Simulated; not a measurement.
**Debugging a many-body input for MoSO (2H monolayer (Janus))**

What is wrong with this input for MoSO (2H monolayer (Janus))?

Method: G0W0 on PBE, plane waves, PAW; PAW set soft_1.

### 1. The starting structure

The cell holds 3 atoms: 1 Mo, 1 O and 1 S. Cell: a = 3.000 Å, b = 3.000 Å, c = 28.800 Å, α = 90.0°, β = 90.0°, γ = 120.0°. Vacuum lies along c.

The structure was relaxed with PBE. The runs that relaxed it are not among those shown. The Coulomb interaction is cut off across the vacuum.

### 2. First try

input.yaml reads:

```yaml
crystal:
  lattice:
    - [3.0000149636, 0.0, 0.0]
    - [-1.5000074818, 2.5980891702, 0.0]
    - [0.0, 0.0, 28.8]
  atoms:
    - { symbol: Mo, position: [0.3333333333, 0.6666666667, 0.5083329186] }
    - { symbol: O, position: [0.6666666667, 0.3333333333, 0.5482210235] }
    - { symbol: S, position: [0.6666666667, 0.3333333333, 0.4517789765] }
  periodic: [true, true, false]
kpoints:
  mp_grid: { grid: [6, 6, 1] }
hamiltonian:
  xc: pbe
  pseudopotentials: { kind: paw, paw: { folder: soft_1 } }
scf:
  occupations: { method: fixed }
  max_iter: 5
gw:
  n_empty_bands: 236
  ecut_chi: 60
  qp_bands: [v2, c2]
  qp_kpoints: band_edges
  screening: { model: contour_deformation }
```

Launch:

```sh
dft run input.yaml --threads 4 --pin off --max-ram 17510MiB --backend cpu --events-out ev --progress --plain --runs-dir out
```

Numbers of over 12 decimals in the logs are rounded to 6 here.

Log:

```text
Engine: dft, aarch64-unknown-linux-gnu
Pseudopotentials: kind: paw
Pseudopotential: Mo, paw, valence charge 14, recommended cutoff 420 eV (normal), soft_1/Mo.paw
Pseudopotential: O, paw, valence charge 6, recommended cutoff 420 eV (normal), soft_1/O.paw
Pseudopotential: S, paw, valence charge 6, recommended cutoff 420 eV (normal), soft_1/S.paw
Functional definition: PBE
  parameter kappa = 0.804
  parameter beta = 0.066725
  exchange = pbe_x(kappa = kappa, mu = beta*pi^2/3)
  correlation = pbe_c(beta = beta)
Crystal: 3 atoms, lattice volume = 224.476 Å³
Basis set: ecut = 420 eV, 4249 PW (Γ)
Bands: 17, of which v1, the nominal top of the filled ones, is band 13 counted from 1 (12 counted from 0)
Symmetry: 6 space group operations
Space group: P3m1 (ITA 156), of the structure as read, at distance tolerance 6.1e-5 Å
k-points: 7 of 36 (time reversal used)
Non-local potential: Mo, projectors of the file, l = 0: 3, l = 1: 2, l = 2: 2, l = 3: 1
Non-local potential: O, projectors of the file, l = 0: 2, l = 1: 2, l = 2: 1
Non-local potential: S, projectors of the file, l = 0: 2, l = 1: 2, l = 2: 1
PAW form: soft (Blöchl's): semilocal exchange-correlation on the pseudo side does not see the compensation charge
PAW one-centre angular grid: Mo, 590 points (default); XC on 64 Gauss nodes
PAW one-centre angular grid: O, 110 points (default); XC on 64 Gauss nodes
PAW one-centre angular grid: S, 110 points (default); XC on 64 Gauss nodes
Initial density: superposition of atomic densities (neutral atoms: chi_scale 0, normalization atom)
Initial wavefunctions: pseudopotential atomic-orbital guess
Functional: x = pbe(κ = 0.804, μ = 0.219515), c = pbe(β = 0.066725)
SCF iter   1: F=—  HF=-6430.265821 eV  |F-HF|=—  |Δ(HF+E_count)|=         —  Δρ=7.08e-2  dr2=1.43e1  ethr=3.10e-3  ⟨swp⟩=7.7  Hψ=834  notcnv=0  defer=13
preconditioner: auto → none  [insulator: Δε(μ)=2.001 eV  Ē_g=10.981 eV  n_scr=16 (ndim 8)  ℏωp=10.5 eV  f_vac=0.774  ε∞_Penn≈1.9]
SCF iter   2: F=—  HF=-6433.497527 eV  |F-HF|=—  |Δ(HF+E_count)|=    3.23e0  Δρ=1.35e-1  dr2=6.81e1  ethr=3.10e-3  ⟨swp⟩=6.9  Hψ=568  notcnv=0  defer=13  recentre
SCF iter   3: F=—  HF=-6428.098921 eV  |F-HF|=—  |Δ(HF+E_count)|=    5.40e0  Δρ=3.51e-2  dr2=7.32e0  ethr=3.10e-3  ⟨swp⟩=15.4  Hψ=1983  notcnv=0
SCF iter   4: F=—  HF=-6427.208980 eV  |F-HF|=—  |Δ(HF+E_count)|=   8.90e-1  Δρ=1.97e-2  dr2=1.15e0  ethr=3.10e-3  ⟨swp⟩=14.3  Hψ=1391  notcnv=0
SCF iter   5: F=—  HF=-6427.007745 eV  |F-HF|=—  |Δ(HF+E_count)|=   2.01e-1  Δρ=9.86e-3  dr2=7.99e-2  ethr=3.10e-3  ⟨swp⟩=13.7  Hψ=1393  notcnv=0
Error: did not converge after 5 iterations: dr2 = 7.99e-2 (threshold 1.00e-7), under the density mixer `msr1`, which `scf.mixing.algorithm: auto` chose by the deck's other keys (type `scf.mixing.algorithm: msr1` to keep it); at k-index 0, counted from 0 in this SCF's own list of k-points, the highest band that the last eigensolve's fill by count filled, -5.833904 eV, and the lowest that it left empty, -3.778829 eV, l [...]
```

The job ended after 1.3 s (4 threads of Arm Neoverse V2, shared host; peak memory 0.36 GiB).

The column dr2 measures how far the density is from self-consistency, as an energy; F and HF (Harris–Foulkes) agree once it is small.

Q: What is the fault?

Residual by cycle:

cycle, log10 residual and a bar from the least value:
```
        1        1.2 #######################
        2        1.8 ##############################
        3        0.9 ####################
        4        0.1 ############
        5       -1.1
```

No converged result was reached; the numbers in the log don't describe the system.

After 5 cycles the residual stands at 0.080. The cap of 5 cycles in the input ended the loop.

The program's message: “Error: did not converge after 5 iterations: dr2 = 7.99e-2 (threshold 1.00e-7), under the density mixer `msr1`, which `scf.mixing.algorithm: auto` chose by the deck's other keys (type `scf.mixing.algor …”

The fault: too few SCF iterations. The ground state must converge before anything is built on it.

### 3. A better input

G0W0 replaces the xc potential by the self-energy, built once from these orbitals. Only a window of levels is corrected, while the sums run over the empty bands that the input names. This step takes PAW set soft_1 files.

Changes to input.yaml since step 2:

```diff
@@ -17,6 +17,5 @@
   occupations: { method: fixed }
-  max_iter: 5
 gw:
-  n_empty_bands: 236
-  ecut_chi: 60
+  n_empty_bands: 202
+  ecut_chi: 54.0
   qp_bands: [v2, c2]
```

Log:

```text
[...]
Crystal: 3 atoms, lattice volume = 224.476 Å³
Basis set: ecut = 420 eV, 4249 PW (Γ)
Bands: 17, of which v1, the nominal top of the filled ones, is band 13 counted from 1 (12 counted from 0)
[... 1 set-up line left out ...]
[...]
k-points: 7 of 36 (time reversal used)
[...]
SCF iter   1: F=—  HF=-6430.265821 eV  |F-HF|=—  |Δ(HF+E_count)|=         —  Δρ=7.08e-2  dr2=1.43e1  ethr=3.10e-3  ⟨swp⟩=7.7  Hψ=834  notcnv=0  defer=13
[...]
SCF iter  13: F=-6426.993180 eV  HF=-6426.993180 eV  |F-HF|=7.67e-9  |Δ(HF+E_count)|=   3.32e-8  Δρ=1.36e-6  dr2=8.37e-9  ethr=3.85e-10  ⟨swp⟩=10.1  Hψ=805  notcnv=0
SCF 1 converged in 13 iterations: F = -6426.993180 eV  dr2 = 8.37e-9
[...]
NSCF: frozen V_eff on 7 k-points
G₀W₀ screening: q 1/7
[... further progress lines ...]
SCF converged after 13 iterations
Free energy (F): -6426.993180 eV
[...]
0    12     -8.0048   -21.1027     1.9586   -19.2577  0.7166    -7.8920    -7.8912  root
     0    13     -5.7971   -21.3376     1.5341   -19.9978  0.7148    -5.6035    -5.6028  root
     0    14     -3.7557   -16.6887    -3.9109   -21.7103  0.7124    -2.5994    -2.6449  root
     0    15     -3.7557   -16.6887    -3.9109   -21.7103  0.7124    -2.5994    -2.6449  root
     1    12     -8.2978   -20.5684     2.0020   -18.6265  0.7155    -8.2379    -8.2378  root
     1    13     -6.3447   -21.8748     1.8525   -20.2089  0.7114    -6.1588    -6.1581  root
     1    14     -4.0061   -14.4929    -3.8093   -19.2749  0.7227    -3.0003    -3.0334  root
     1    15     -3.7560   -16.2713    -3.6706   -20.9843  0.7107    -2.6715    -2.7135  root
[...]
6    12     -8.8156   -22.7556     3.8755   -18.8000  0.6785    -8.8960    -8.8957  root
     6    13     -6.8360   -20.2551     0.9958   -19.4652  0.7223    -6.6309    -6.6301  root
     6    14     -4.7091   -16.5380    -3.5598   -21.1175  0.7182    -3.6534    -3.6894  root
     6    15     -3.0231   -14.0651    -4.3586   -19.4439  0.7096    -1.9614    -2.0029  root
[key lines of the parts left out:]
Fermi energy:    -5.797092 eV
```

Wall time 34 s (4 threads); peak memory 1.4 GiB; 2 min of CPU time.

This step gave:

```yaml
bands_summed: 215
plane_waves_in_the_screening_matrix: 197
q_points_in_the_mesh: 36
g0w0_gap_on_the_mesh: 1.913 eV
k_of_the_valence_top: 0, 0, 0
k_of_the_conduction_bottom: 0.3333, 0.3333, 0
starting_gap_on_the_mesh: 1.088 eV
z_at_the_valence_top: 0.7148
z_at_the_conduction_bottom: 0.7182
least_direct_g0w0_gap_on_the_computed_points: 2.941 eV
```

The gap on the mesh goes from 1.09 eV to 1.91 eV, a correction of +0.83 eV. Between the two edge states, bare exchange in place of the xc potential would open the gap by 5.92 eV, and correlation takes back 5.09 eV.

### 4. Outcome

| Property | Result |
| --- | --- |
| first try | not converged after 1.3 s |
| better run | G0W0 gap on the mesh 1.91 eV (6×6×1 mesh, 202 empty bands, screening to 54 eV, PAW set soft_1 files) |

In words: The second run differs in: empty bands, screening cutoff (eV) and iteration cap. Bands and cutoff are finite, so the gap is not at the basis limit. The miss can reach some tenths of an eV and take either sign; the mesh is an error of its own. The mesh in the plane is coarse for a sheet; gap and any exciton binding can still move on denser ones. The many-body steps are scalar-relativistic: spin-orbit coupling is not in them.

[Paths, hosts, dates, memory and timing lines, banners, echoed tables and standing remarks are left out of the program output.]

[Logs are printed without paths, hosts, clocks, repeated set-up lines and the standing remarks that a program may print on its own settings, such as how far it seeks lower states.]

[Runs of the session that timed out or met a known fault of the program may be left out.]

[Cells called generated may have been cut or substituted from an entry of the Crystallography Open Database or the Materials Project.]

[Hosts, paths, dates, database ids (printed as entryN), source tags and the programs' standing remarks are cut or masked in the printed files.]
